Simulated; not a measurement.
# Lattice dynamics of Na2H2SO (built on the sites of a database entry of NaHO), part 3 of 3

Wanted: phonon frequencies of Na2H2SO (built on the sites of a database entry of NaHO) and what follows from them.

DFT PBEsol, scalar-relativistic, plane waves, PAW.

So far. Step 4 (Tight relaxation): The largest force component left is 0.14 meV/Å and the pressure is 0.000 GPa, within the tolerances set. The cell now holds 14.20 Å³/atom. Step 5 (Modes at Γ): Before it was imposed, the acoustic sum rule was missed by 0.0015 eV/Å² and the charge sum rule by 0.0044 e. Small misses are needed for a sound result but don't prove that mesh and cutoff are converged. The relaxed cell has a, b, c = 3.773, 3.814, 11.841 Å (conventional setting).

The structure was built from a prototype and need not be the compound's stable phase.

## (6) Phonons on a q mesh

Stability and thermal properties need the whole zone. Linear response on a 2×2×2 q mesh gives force constants as far as a supercell of that size would, and the tensors from the zone-centre run are typed in so that the long-range dipole term is interpolated apart.

File input.yaml:

```yaml
crystal:
  lattice:
    - [1.9071828163, -5.9202682505, 0.0]
    - [1.9071828163, 5.9202682505, 0.0]
    - [0.0, 0.0, 3.772592245]
  atoms:
    - { symbol: Na, position: [0.3198702215, 0.6801297785, 0.25] }
    - { symbol: Na, position: [0.6317228143, 0.3682771857, 0.75] }
    - { symbol: H, position: [0.0493096067, 0.9506903933, 0.25] }
    - { symbol: H, position: [0.9909204428, 0.0090795572, 0.75] }
    - { symbol: S, position: [0.8764542679, 0.1235457321, 0.75] }
    - { symbol: O, position: [0.1317226467, 0.8682773533, 0.25] }
kpoints:
  mp_grid: { grid: [6, 6, 6] }
hamiltonian:
  xc: pbesol
scf:
  occupations: { method: fixed }
output:
  eigenvalues: true
phonons:
  method: dfpt
  qmesh: [2, 2, 2]
  temperatures: { t_max: 1000, t_step: 50 }
  qpath:
    path:
      - [[0.0, 0.0, 0.0], [-0.5, 0.5, 0.0], [-0.7240557, 0.2759443, 0.0]]
      - [[-0.2759443, -0.2759443, 0.0], [0.0, 0.0, 0.0], [0.0, 0.0, -0.5], [-0.2759443, -0.2759443, -0.5]]
      - [[-0.7240557, 0.2759443, -0.5], [-0.5, 0.5, -0.5], [-0.5, 0.5, 0.0]]
      - [[0.0, 0.0, 0.0], [-0.5, 0.0, 0.0], [-0.5, 0.0, -0.5], [0.0, 0.0, -0.5], [-0.5, 0.5, -0.5]]
    npoints: 10
  non_analytic_term:
    high_frequency_dielectric_tensor: [[2.8888, 0.0, 0.0], [0.0, 2.802, 0.0], [0.0, 0.0, 3.117]]
    born_effective_charges:
      - { species: Na, tensor: [[1.0585, 0.0, 0.0], [0.0, 0.9631, 0.0], [0.0, 0.0, 1.04]] }
      - { species: Na, tensor: [[1.1236, 0.0, 0.0], [0.0, 1.3071, 0.0], [0.0, 0.0, 1.0266]] }
      - { species: H, tensor: [[0.1482, 0.0, 0.0], [0.0, 0.2224, 0.0], [0.0, 0.0, 0.4872]] }
      - { species: H, tensor: [[0.0465, 0.0, 0.0], [0.0, 0.2066, 0.0], [0.0, 0.0, 0.293]] }
      - { species: S, tensor: [[-1.1288, 0.0, 0.0], [0.0, -1.1133, 0.0], [0.0, 0.0, -1.2504]] }
      - { species: O, tensor: [[-1.248, 0.0, 0.0], [0.0, -1.5859, 0.0], [0.0, 0.0, -1.5965]] }
    source: "zone-centre run at this cell"
```

The run is started by

```bash
$ dft run input.yaml --threads 8 --pin off --max-ram 14336MiB --backend cpu --events-out ev --progress --plain --runs-dir out
```

Numbers of over 12 decimals in the logs are rounded to 6 here.

The log of the run:

```text
Warning: phonons: the dynamical matrix that this run interpolates holds no multipole term above the dipole-dipole one, and a site of this crystal is no centre of inversion, so its interpolated transverse optical and acoustic branches and sound speeds can stay off near Gamma, and the density of states and the thermodynamics with them. What a run solves at a wave vector of phonons.qpoints, Gamma apart, where the deck admits one, is free of this, and under fd what a larger phonons.supercell samples
[...]
Crystal: 6 atoms, lattice volume = 85.193 Å³
Basis set: ecut = 420 eV, 1673 PW (Γ), exchange–correlation on 90×90×60 points (8 copies of the dense FFT grid, shifted against one another)
Bands: 22, of which v1, the nominal top of the filled ones, is band 16 counted from 1 (15 counted from 0)
Symmetry: 4 space group operations
k-points: 52 of 216 (time reversal used)
[...]
SCF iter   1: F=—  HF=-4431.927280 eV  |F-HF|=—  |Δ(HF+E_count)|=         —  Δρ=8.36e-3  dr2=5.37e-2  ethr=1.77e-3  ⟨swp⟩=4.9  Hψ=4756  notcnv=0  defer=203
[...]
SCF iter  11: F=-4431.911933 eV  HF=-4431.911933 eV  |F-HF|=0.00e0  |Δ(HF+E_count)|=  1.09e-11  Δρ=5.58e-8  dr2=1.88e-12  ethr=1.00e-12  ⟨swp⟩=10.8  Hψ=6275  notcnv=0
SCF 1 converged in 11 iterations: F = -4431.911933 eV  dr2 = 1.88e-12
[...]
DFPT response loops at q = (0, 0, 0) (fractional): preconditioner auto → Resta (q_TF=auto, 2.317 Å⁻¹)  ε∞=5.2 (no band partly filled); β = 1.00, the filter's whole step (`scf.mixing.beta` (0.50) is not read by the response loops at its default; to damp them type it under 1.00, their step now; it binds the ground state too); Broyden in place of MSR1
[...]
SCF converged after 11 iterations
Free energy (F): -4431.911933 eV
[...]
Internal energy: -4431.911933 eV  (E = F + TS)
E sigma→0 (E₀):  -4431.911933 eV
Fermi energy:    2.358686 eV
[...]
--- Band table (eV; the first three rows and the last of 52) ---
  k-point 0: bands = [... 12 lower, 1.1106, 1.2103, 2.0940, 2.2816, 4.5656, 6.7394, 9.1264, 10.3273, ... 2 higher]
  k-point 1: bands = [... 12 lower, 0.8379, 1.2211, 1.5123, 2.1353, 5.1489, 7.2314, 9.6036, 9.9963, ... 2 higher]
  k-point 2: bands = [... 12 lower, 0.3243, 0.5046, 1.2425, 2.2213, 6.2374, 7.7480, 9.1189, 9.5982, ... 2 higher]
  k-point 51: bands = [... 12 lower, 0.2601, 0.7480, 1.2529, 2.2643, 6.4989, 7.0325, 8.8833, 9.8145, ... 2 higher]
--- Phonons (Γ-DFPT): 18 representative perturbations + reference (Σ response iterations 64) ---
  ASR residual: 1.258e-3 → 0.000e0 eV/Å²; symmetrization residual: 1.284e-6 eV/Å²
  ASR residual per site (eV/Å²): 1.26e-3 3.00e-4 2.16e-5 5.66e-6 1.09e-4 9.66e-4
[...]
--- Phonons (arbitrary-q DFPT): 6 irreducible q on the 2×2×2 mesh ---
  q = [0.0000, 0.0000, 0.0000] (star 1, of the zone-centre solve; hermiticity 5.13e-8, symmetrization 6.62e-15): -416.48 -93.37 -59.68 -54.31 -0.00 0.00 0.00 76.85 138.70 204.24 230.98 231.51 300.42 344.48 578.58 701.63 2565.87 3627.97
  q = [0.0000, 0.0000, -0.5000] (star 1, 18 solved perturbations on 52 of 216 k-point pairs; hermiticity 4.64e-8, symmetrization 9.67e-14): -131.66 -84.07 -66.13 101.11 118.70 126.22 152.95 180.94 185.27 186.75 235.23 246.12 304.93 365.90 560.44 646.73 2557.96 3624.07
[...]
sum rule: each row above includes the acoustic sum rule's correction from the zone centre's row sums; it moved no ω² by more than (4.05 cm⁻¹)²
  mesh force constants: q→R imaginary residual 8.36e-19; ASR residual 1.258e-3 → 0.000e0 eV/Å²; symmetrization residual 4.974e-14 eV/Å²
  interpolated dispersion: 115 rows × 18 modes
  density of states and harmonic sums: on the 18×18×16 q-mesh, interpolated from the force constants of a 2×2×2 supercell (with the dipole–dipole term of supplied tensors)
  largest difference from the sums on the solved wave vectors: F 9.75e-2 eV, S 1.42e-4 and C_V 4.47e-5 eV/K
  zero-point energy: 0.591178 eV/cell   skipped modes (ω ≤ 0): 2232, of them read as no rigid motion or as one in doubt: 2229 (2.731e0 modes/cell left out, lowest -417.06 cm⁻¹)   left out of the sums: 1.52e-1 of the cell's modes: C_V's classical limit lies that fraction below 3 k_B per atom; for a crystal, a wire or a layer, F and S can be off by more, and a phonons.interpolated_qmesh denser along its periods is the remedy for the sampling
```

Run time: 3.5 min. Hardware: 8 threads of Arm Neoverse V1, shared host; peak memory 0.85 GiB.

This step gave:

* sum-rule residual before enforcement: 0.001258 eV/Å²
* lowest frequency on the path: -417.1 cm⁻¹
* highest frequency on the path or at a solved wavevector: 3631 cm⁻¹
* lowest mode on the q mesh (acoustic modes at Γ apart): -416.5 cm⁻¹

Frequencies (cm⁻¹) solved at each irreducible wavevector; negative means imaginary. Frequencies by wavevector, by row:

```tsv
q in reciprocal lattice units	star	mode 1	mode 2	mode 3	mode 4	mode 16	mode 17	mode 18
0 0 0	1	-416.5	-93.4	-59.7	-54.3	701.6	2566	3628
0 0 -0.5	1	-131.7	-84.1	-66.1	101.1	646.7	2558	3624
0 -0.5 0	2	-415.3	-49.7	34.7	57.1	689.4	2564	3626
0 -0.5 -0.5	2	-77.4	-62.2	-53	71.1	639.2	2556	3623
-0.5 -0.5 0	1	-404.4	-75	-61.2	-57.1	688.1	2568	3631
-0.5 -0.5 -0.5	1	-119.7	-65.7	21.8	80.4	674.6	2558	3624
```

Interpolated from a 2×2×2 q mesh, rough between the solved points, with the LO-TO term (at Γ the limit along the path; where Γ stands inside the path, tables give the limit on arrival). Phonon branches along the path, in cm⁻¹:

```tsv
point	branch 1	branch 2	branch 3	branch 4	branch 15	branch 16	branch 17	branch 18
Γ	-416	-93	-60	-54	579	702	2568	3631
halfway	-411	-86	-61	-57	585	695	2568	3631
Y	-404	-75	-61	-57	591	688	2568	3630
halfway	-408	-58	43	62	614	687	2566	3628
C0	-414	-51	39	66	640	688	2564	3626
jump to Σ0	-414	-51	39	66	640	688	2564	3626
halfway	-417	-55	36	39	616	696	2564	3627
Γ	-416	-93	-60	0	584	702	2566	3628
halfway	-270	-87	-59	67	570	688	2562	3626
Z	-132	-84	-66	101	560	647	2558	3624
halfway	-122	-62	43	81	587	638	2557	3623
A0	-90	-63	17	71	602	642	2556	3623
jump to E0	-90	-63	17	71	602	642	2556	3623
halfway	-118	-50	53	73	577	662	2557	3624
T	-120	-66	22	80	558	675	2558	3624
halfway	-264	-62	-36	76	576	687	2562	3627
Y	-404	-75	-61	-57	591	688	2568	3630
jump to Γ	-416	-93	-60	0	584	702	2566	3628
halfway	-416	-56	-15	43	612	696	2565	3627
S	-415	-50	35	57	640	689	2564	3626
halfway	-299	-48	14	79	622	670	2560	3624
R	-77	-62	-53	71	604	639	2556	3623
halfway	-123	-62	47	82	583	642	2557	3624
Z	-132	-84	-66	101	560	647	2558	3624
halfway	-125	-66	-60	92	559	661	2558	3624
T	-120	-66	22	80	558	675	2558	3624
```

The phonon density of states has structure finer than the step of the table below, so its rows give means over 200 cm⁻¹, whole bins alone (the curve runs from -425 to 3625 cm⁻¹). Peaks (cm⁻¹: height): -75.0: 0.0196, 125.0: 0.0518, 675.0: 0.0171, 2575.0: 0.0200.

Tetrahedra on a 18×18×16 mesh, mean over bins of 50 cm-1. Interpolated from a 2×2×2 q mesh, rough between the solved points. Table of phonon density of states by wavenumber; means over each step:

wavenumber (cm⁻¹), phonon density of states (1/cm⁻¹/cell) and a bar:
```
     -200     0.0037 ###
        0     0.0199 #################
      200     0.0360 ##############################
      400     0.0081 #######
      600     0.0088 #######
      800     0.0012 #
     1000     0.0000 
     1200     0.0000 
     1400     0.0000 
     1600     0.0000 
     1800     0.0000 
     2000     0.0000 
     2200     0.0000 
     2400     0.0000 
     2600     0.0050 ####
     2800     0.0000
```

The partial phonon density of states has structure finer than the step of the table below, so its rows give means over 100 cm⁻¹, whole bins alone (the curve runs from -427 to 3750 cm⁻¹). Peaks (cm⁻¹: height): H 361.0: 0.00941, 649.9: 0.0125, 2567.6: 0.0126, 3618.3: 0.0122; Na -59.3: 0.00974, 124.5: 0.0243; O -59.3: 0.00754, 177.1: 0.0101, 308.4: 0.00724; S 98.3: 0.0156.

Phonopy on the run's constants, 15x15x15 mesh, Gaussian sigma 29.8 cm-1. Interpolated from a 2×2×2 q mesh, rough between the solved points. Table of partial phonon density of states by wavenumber; means over each step; values in 1/cm⁻¹/cell:

```tsv
wavenumber (cm⁻¹)	H	Na	O	S
-300	0.00228	1.3e-4	6.3e-5	9.3e-5
-200	0.00170	5.6e-4	1.4e-4	1.3e-4
-100	0.00113	0.00484	0.00332	9.8e-4
0	5.7e-4	0.00771	0.00470	0.00285
100	0.00104	0.0195	0.00661	0.0131
200	0.00137	0.0186	0.00768	0.00973
300	0.00359	0.00767	0.00569	0.00261
400	0.00647	8.4e-4	7.9e-4	8.6e-5
500	0.00138	2.7e-5	2.3e-5	8.0e-7
600	0.0101	1.1e-4	2.1e-4	6.6e-6
700	0.00804	5.0e-5	9.6e-5	3.9e-6
800	2.1e-4	2.5e-7	2.3e-6	0
900	0	0	0	0
1000	0	0	0	0
1100	0	0	0	0
1200	0	0	0	0
1300	0	0	0	0
1400	0	0	0	0
1500	0	0	0	0
1600	0	0	0	0
1700	0	0	0	0
1800	0	0	0	0
1900	0	0	0	0
2000	0	0	0	0
2100	0	0	0	0
2200	0	0	0	0
2300	0	0	0	0
2400	4.1e-6	0	0	0
2500	0.00361	0	0	1.1e-4
2600	0.00605	0	0	1.9e-4
2700	2.7e-5	0	0	1.1e-6
2800	0	0	0	0
2900	0	0	0	0
3000	0	0	0	0
3100	0	0	0	0
3200	0	0	0	0
3300	0	0	0	0
3400	0	0	0	0
3500	1.3e-4	0	7.6e-6	0
3600	0.00706	0	4.5e-4	0
```

Symmetry leaves 6 wavevectors to solve. The lowest mode among them, the acoustic zeros apart, lies at Γ and is imaginary, 416.5i cm⁻¹, so the energy falls along it.

## (7) Another isotope, element H, natural mass 1.008 amu

An isotope changes the mass and not the force constants, so no new electronic calculation is needed; the shifts show which modes move this element.

The same force constants with the mass of H changed from 1.008 to 2.014 u (phonopy, no LO-TO term). Both lists are sorted by frequency; levels can cross, so a row need not hold one and the same mode. Modes under 3 cm⁻¹ are left out. Isotope shifts, by row, the first 40 of 60 rows:

```tsv
q	rank	natural mass (cm⁻¹)	changed mass (cm⁻¹)
0 0 0	1	-416.5	-300.8
0 0 0	2	-93.37	-90.08
0 0 0	3	-59.68	-59.25
0 0 0	4	-54.31	-54.06
0 0 0	8	76.85	76.54
0 0 0	9	138.7	137.9
0 0 0	10	204.2	203.2
0 0 0	11	231	230.5
0 0 0	12	231.5	230.9
0 0 0	13	300.4	253.4
0 0 0	14	344.5	293.8
0 0 0	15	578.6	415.1
0 0 0	16	701.6	498.2
0 0 0	17	2566	1842
0 0 0	18	3628	2642
0 0 -0.5	1	-131.7	-107.1
0 0 -0.5	2	-84.07	-80.71
0 0 -0.5	3	-66.13	-65.69
0 0 -0.5	4	101.1	99.49
0 0 -0.5	5	118.7	118.7
0 0 -0.5	6	126.2	125.9
0 0 -0.5	7	152.9	151.8
0 0 -0.5	8	180.9	179.1
0 0 -0.5	9	185.3	180
0 0 -0.5	10	186.8	185.2
0 0 -0.5	11	235.2	217.7
0 0 -0.5	12	246.1	244.3
0 0 -0.5	13	304.9	269.6
0 0 -0.5	14	365.9	292.4
0 0 -0.5	15	560.4	399.3
0 0 -0.5	16	646.7	465
0 0 -0.5	17	2558	1837
0 0 -0.5	18	3624	2640
0 -0.5 0	1	-415.3	-301
0 -0.5 0	2	-49.74	-49.12
0 -0.5 0	3	34.74	34.67
0 -0.5 0	4	57.09	55.2
0 -0.5 0	5	105	103.3
0 -0.5 0	6	122.5	121.7
0 -0.5 0	7	138.8	137.1
```

A mode of this element alone would shift by -29.26 %. The highest zone-centre frequency without the field goes from 3628.0 to 2642.1 cm⁻¹ (-27.2 %).

## (8) Isotope substitution, element O, natural mass 15.999 amu

The same for O, from 16.00 to 18.00 u.

A mode of this element alone would shift by -5.72 %. The highest zone-centre frequency without the field goes from 3628.0 to 3615.9 cm⁻¹ (-0.3 %).

## (9) Another isotope, element S, natural mass 32.06 amu

The same for S, from 32.06 to 33.97 u.

A mode of this element alone would shift by -2.85 %. The highest zone-centre frequency without the field goes from 3628.0 to 3628.0 cm⁻¹ (+0.0 %).

## (10) Results

| Quantity | Value |
| --- | --- |
| space group after relaxation (within 0.01 Å) | Amm2 |
| volume per atom | 14.2 Å³ |
| gap on the k-mesh | 2.21 eV |
| highest optical mode at the zone centre (no LO-TO term) | 3628 cm⁻¹ |
| top of the zone-centre spectrum with the field | 3631 cm⁻¹ |
| lowest optical zone-centre mode | -416 cm⁻¹ |
| mean high-frequency dielectric constant | 2.94 |
| largest Born charge (third of the trace) | -1.48 e |
| lowest mode on the q mesh (acoustic modes at Γ apart) | -416 cm⁻¹ |
| highest frequency on the path or at a solved wavevector | 3631 cm⁻¹ |
| imaginary modes on the 2×2×2 q mesh | yes |

Modes are clearly imaginary (beyond 10i cm⁻¹) at 6 of the 6 irreducible wavevectors, most at Γ (416.5i cm⁻¹), so this structure is not a minimum of the energy. Without the field, the optical modes at Γ span -416 to 3628 cm⁻¹ (negative means imaginary). The highest mode in this list at Γ, 3628.0 cm⁻¹, is mostly motion of H (94 % of the kinetic energy). With the macroscopic field of the longitudinal modes the top of the zone-centre spectrum lies at 3631 cm⁻¹, against 3628 cm⁻¹ without it. Among the real modes, the strongest infrared line is at 300 cm⁻¹. With the field response the log warns that the k mesh is coarse for the force constants too, so the frequencies may not be converged. The q mesh stands for a supercell only 7.5 Å across, so branches between the solved wavevectors are rough. The program warns that the interpolation holds no quadrupole term, so branches close to Γ can be off in this crystal. The starting cell was built on a prototype and not taken from a measurement, so the phase need not exist. These are harmonic frequencies at zero temperature: anharmonic shifts, linewidths and thermal expansion are left out.

[Logs are printed without paths, hosts, clocks, repeated set-up lines and the standing remarks that a program may print on its own settings, such as how far it seeks lower states.]

[Hosts, paths, dates, database ids (printed as entryN), source tags and the programs' standing remarks are cut or masked in the printed files.]
